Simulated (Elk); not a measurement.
Worked example: self-consistent single point of LuH₂ (P1, 3 atoms in the cell) in Elk

Level of theory: LDA (PW92), all-electron FP-LAPW, Elk's shipped species files, default APW+lo basis (Elk 10.2.4).

Input as run:

```
tasks
  0

xctype
  3

rgkmax
  7.0

rmtscf
  0.86

stype
  0

swidth
  0.00734986

avec
    0.0000000000    4.7141013419    4.7141013419
    4.7141013419    0.0000000000    4.7141013419
    4.7141013419    4.7141013419    0.0000000000

sppath
  './'

atoms
  2   : nspecies
  'Lu.in'   : spfname
  1   : natoms; atposl, bfcmt below
  0.0330580000  -0.0320380000  -0.0066230000    0.0 0.0 0.0
  'H.in'   : spfname
  2   : natoms; atposl, bfcmt below
  0.2265360000  0.2539910000  0.2432820000    0.0 0.0 0.0
  0.7404070000  0.7780470000  0.7633410000    0.0 0.0 0.0

ngridk
  8 8 8
```

Output, abridged:

```
│ Elk code version 10.2.4 │

All units are atomic (Hartree, Bohr, etc.)

│ Ground-state run starting from atomic densities │

Lattice vectors :
   0.000000000       4.714101342       4.714101342
   4.714101342       0.000000000       4.714101342
   4.714101342       4.714101342       0.000000000

Unit cell volume      :    209.5206050
Brillouin zone volume :    1.183894126

Muffin-tin inner radius fraction :   0.1000000000E-01

Nuclei treated as point charges

Species :    1 (Lu)
 parameters loaded from : Lu.in
 name : lutetium
 nuclear charge    :   -71.00000000
 electronic charge :    71.00000000
 atomic mass :    318945.3295
 muffin-tin radius :    2.408000000
 number of radial points in muffin-tin :    697
 atomic positions (lattice), magnetic fields (Cartesian) :
   1 :   0.00000000  0.00000000  0.00000000    0.00000000  0.00000000  0.00000000

Species :    2 (H)
 parameters loaded from : H.in
 name : hydrogen
 nuclear charge    :   -1.000000000
 electronic charge :    1.000000000
 atomic mass :    1837.362219
 muffin-tin radius :    1.204000000
 number of radial points in muffin-tin :    197
 atomic positions (lattice), magnetic fields (Cartesian) :
   1 :   0.19347800  0.28602900  0.24990500    0.00000000  0.00000000  0.00000000
   2 :   0.70734900  0.81008500  0.76996400    0.00000000  0.00000000  0.00000000

Total number of atoms per unit cell :    3

Spin treatment :
 spin-unpolarised

Number of Bravais lattice symmetries :   48
Number of crystal symmetries         :    1
Crystal has no inversion symmetry
Complex Hermitian eigensolver will be used

k-point grid :      8     8     8
k-point offset :    0.000000000       0.000000000       0.000000000
k-point set is reduced with full crystal symmetry group
Total number of k-points :      512

Muffin-tin radius times maximum |G+k| :    7.000000000
 using average radius
Maximum |G+k| for APW functions       :    4.360465116
Maximum (1/2)|G+k|²                   :    9.506828015
Maximum |G| for potential and density :    12.00000000
 potential will be trimmed for |G| > 2 gkmax
Constant for pseudocharge density :    7
Radial integration step length :    4

G-vector grid sizes :     27    27    27
Number of G-vectors :     6183

Maximum angular momentum used for
 APW functions                      :    8
 outer part of muffin-tin           :    6
 inner part of muffin-tin           :    1

Total nuclear charge    :   -73.00000000
Total core charge       :    46.00000000
Total valence charge    :    27.00000000
Total excess charge     :    0.000000000
Total electronic charge :    73.00000000

Effective Wigner radius, rₛ :   0.8816003556

Number of empty states         :   12
Total number of valence states :   26
Total number of core states    :   46

Total number of local-orbitals :   35

Exchange-correlation functional :      3     0     0
 Perdew-Wang/Ceperley-Alder, Phys. Rev. B 45, 13244 (1992)
 gradient requirement :    0
 local density approximation (LDA)

Smearing type :    0
 Gaussian
Smearing width :   0.7349860000E-02
Effective electronic temperature (K) :    2320.902224

Mixing type :    3
 Broyden mixing, J. Phys. A: Math. Gen. 17, L317 (1984)

Kohn-Sham potential initialised from atomic data

│ Self-consistent loop started │
│ Loop number : 1 │
 total energy                :     -14562.2556809
│ Loop number : 2 │
 total energy                :     -14562.9135507
RMS change in Kohn-Sham potential (target) :   0.1614007067     (  0.1000000000E-05)
Absolute change in total energy (target)   :   0.6578698802     (  0.1000000000E-03)
│ Loop number : 3 │
 total energy                :     -14563.7169115
RMS change in Kohn-Sham potential (target) :   0.1522674656     (  0.1000000000E-05)
Absolute change in total energy (target)   :   0.9678282419     (  0.1000000000E-03)
│ Loop number : 4 │
 total energy                :     -14566.8943599
RMS change in Kohn-Sham potential (target) :   0.1056614220     (  0.1000000000E-05)
Absolute change in total energy (target)   :    3.419405431     (  0.1000000000E-03)
│ Loop number : 5 │
 total energy                :     -14570.7609510
RMS change in Kohn-Sham potential (target) :   0.4555845247E-01 (  0.1000000000E-05)
Absolute change in total energy (target)   :    4.721442481     (  0.1000000000E-03)
│ Loop number : 6 │
 total energy                :     -14572.8415161
RMS change in Kohn-Sham potential (target) :   0.1350506271E-01 (  0.1000000000E-05)
Absolute change in total energy (target)   :    3.260925756     (  0.1000000000E-03)
│ Loop number : 7 │
 total energy                :     -14573.7591385
RMS change in Kohn-Sham potential (target) :   0.1815411892E-02 (  0.1000000000E-05)
Absolute change in total energy (target)   :    1.732853763     (  0.1000000000E-03)
│ Loop number : 8 │
 total energy                :     -14573.7033490
RMS change in Kohn-Sham potential (target) :   0.1389174273E-02 (  0.1000000000E-05)
Absolute change in total energy (target)   :   0.3774239700     (  0.1000000000E-03)
│ Loop number : 9 │
 total energy                :     -14573.4570687
RMS change in Kohn-Sham potential (target) :   0.8880090518E-03 (  0.1000000000E-05)
Absolute change in total energy (target)   :   0.1519243462     (  0.1000000000E-03)
│ Loop number : 10 │
 total energy                :     -14573.5486128
RMS change in Kohn-Sham potential (target) :   0.3510595399E-04 (  0.1000000000E-05)
Absolute change in total energy (target)   :   0.5356305563E-01 (  0.1000000000E-03)
│ Loop number : 11 │
 total energy                :     -14573.5504737
RMS change in Kohn-Sham potential (target) :   0.7950336721E-05 (  0.1000000000E-05)
Absolute change in total energy (target)   :   0.1525165327E-01 (  0.1000000000E-03)
│ Loop number : 12 │
 total energy                :     -14573.5503767
RMS change in Kohn-Sham potential (target) :   0.4868781832E-05 (  0.1000000000E-05)
Absolute change in total energy (target)   :   0.3715895913E-02 (  0.1000000000E-03)
│ Loop number : 13 │
 total energy                :     -14573.5507680
RMS change in Kohn-Sham potential (target) :   0.8743919916E-06 (  0.1000000000E-05)
Absolute change in total energy (target)   :   0.1320329113E-02 (  0.1000000000E-03)
│ Loop number : 14 │
 total energy                :     -14573.5507426
RMS change in Kohn-Sham potential (target) :   0.4377563329E-06 (  0.1000000000E-05)
Absolute change in total energy (target)   :   0.3046253969E-03 (  0.1000000000E-03)
│ Loop number : 15 │
 total energy                :     -14573.5507193
RMS change in Kohn-Sham potential (target) :   0.5785063828E-07 (  0.1000000000E-05)
Absolute change in total energy (target)   :   0.5285258703E-04 (  0.1000000000E-03)
Convergence targets achieved

│ Loop number : 16 │

Energies :
 Fermi                       :     0.298046137314
 sum of eigenvalues          :     -8906.55340504
 electron kinetic            :      16241.6129561
 core electron kinetic       :      15747.9085921
 Coulomb                     :     -30521.0232680
 Coulomb potential           :     -24757.7842305
 nuclear-nuclear             :     -1072.30440494
 electron-nuclear            :     -34139.6534956
 Hartree                     :      4690.93463250
 Madelung                    :     -18142.1311527
 xc potential                :     -390.382130610
 exchange                    :     -286.744114984
 correlation                 :     -7.39629123930
 total energy                :     -14573.5507181

Density of states at Fermi energy :    22.60421974
 (states/Hartree/unit cell)

Estimated indirect band gap :   0.1452065448E-03
 from k-point    378 to k-point     47
Estimated direct band gap   :   0.7641477193E-01
 at k-point      1

Charges :
 core                        :    46.00000000
 valence                     :    27.00000000
 interstitial                :    3.112879184
 muffin-tins (core leakage)
  species :    1 (Lu)
   atom    1                 :    68.58761365     (  0.1193920730E-04)
  species :    2 (H)
   atom    1                 :   0.6487807918     (   0.000000000    )
   atom    2                 :   0.6507263771     (   0.000000000    )
 total in muffin-tins        :    69.88712082
 total calculated charge     :    72.99973964
 total charge                :    73.00000000
 error                       :   0.2603585496E-03

│ Self-consistent loop stopped │
```

The run converged in 16 iterations. The count includes the last loop, which Elk runs after its targets are met.

The starting cell comes from a database of computed structures (which also holds hypothetical and non-ambient phases and stackings), without a prior relaxation at this level. Its atoms were displaced at random from the sites of space group no. 225. Spin-orbit coupling is off. Values depend on the basis (sphere radii, cutoffs, local orbitals), which need not be converged. The log's line on a gap gives a spacing of levels on this mesh, which the program prints for metals too.

Cost on one core of a shared machine: roughly 6 min.
